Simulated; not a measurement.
Species: C4H8BN, SMILES `C(=C\N)/C(B)=C` (charge 0, multiplicity 1), formula C4H8BN.

Problem. How many basis functions does the program with frozen-core CCSD(T)/cc-pVTZ // PBE0-D4/def2-TZVP use, how many core orbitals are frozen, and how many electrons are correlated?

Solution. 292 basis functions and 6 frozen orbitals, which leaves 32 correlated electrons. Core time is of the order of minutes.
